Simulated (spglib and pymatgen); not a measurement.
Film: Er2B4C, Immm (No. 71), a = 3.2485 Å, b = 6.5620 Å, c = 7.4025 Å, α = β = γ = 90.00°.

Substrate: GaAs, F-43m (No. 216), a = b = c = 5.7502 Å, α = β = γ = 90.00°; face (001).

Question: How well do low-index faces of Er2B4C match GaAs (001)? Give a small common cell within about 3 % in length and 1 % in angle.

Answer: This is not unique; one that fits is lattice matching after Zur and McGill, cells up to 250 Å², about 3 % in length and 1 % in angle, strain as put on the film; geometry alone, chemistry at the interface ignored.

```tsv
film face	film meshes	substrate meshes	area (Å²)	side 1 (Å)	side 2 (Å)	angle (°)	strain 1 (%)	strain 2 (%)
(100)	none	–	–	–	–	–	–	–
(010)	none	–	–	–	–	–	–	–
(001)	4	5	82.7	9.09	9.09	90.0	-1.5	-1.5
(110)	5	8	132.3	11.50	11.50	90.0	-0.8	-1.6
```

GaAs: Structure: Materials Project mp-2534, relaxed with DFT.

The structure is the DFT-relaxed one (GGA, GGA+U or r2SCAN) of Materials Project entry mp-1025246. Analysis: spglib and pymatgen, 0.01 Å.
